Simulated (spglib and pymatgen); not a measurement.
Space group P4₂/mnm (No. 136); a = 4.6058 Å, b = 4.6058 Å, c = 9.0784 Å, α = 90.00°, β = 90.00°, γ = 90.00°

```csv
atom,site,symmetry,x,y,z
Mn,4e,2.mm,0.0000,0.0000,0.3344
Te,2a,m.mm,0.0000,0.0000,0.0000
O,4f,m.2m,0.2989,0.2989,0.0000
O,8j,..m,0.3086,0.3086,0.3366
```

In the conventional cell, repeated periodically, the O atom at (0.3086, 0.3086, 0.3366) of the first cell is replaced by Sc; no atom relaxes.

Problem. What space group results, and how do the sites split?

Solution. Monoclinic, point group m (order 2, from 16), Pearson symbol mS36. (No energy is implied.) Sites in one of the equivalent settings:

Space group Cm (No. 8); a = 6.5136 Å, b = 6.5136 Å, c = 9.0784 Å, α = 90.00°, β = 90.00°, γ = 90.00°

```csv
atom,site,symmetry,x,y,z
Mn,2a,m,0.0000,0.0000,0.6656
Mn,2a,m,0.0000,0.0000,0.3344
Mn,2a,m,0.0000,0.5000,0.1656
Mn,2a,m,0.0000,0.5000,0.8344
Te,2a,m,0.0000,0.0000,0.0000
Te,2a,m,0.0000,0.5000,0.5000
O,2a,m,0.2989,0.0000,0.0000
O,2a,m,0.7010,0.0000,0.0000
O,4b,1,0.5000,0.2990,0.5000
Sc,2a,m,0.3086,0.0000,0.3366
O,2a,m,0.1914,0.5000,0.6634
O,4b,1,0.0000,0.1914,0.8366
O,4b,1,0.0000,0.1914,0.1634
O,2a,m,0.1914,0.5000,0.3366
O,2a,m,0.3086,0.0000,0.6634
```

Coordinates from mp-1210598 of the Materials Project (computed, not measured). (spglib and pymatgen; tolerance 0.01 Å.)
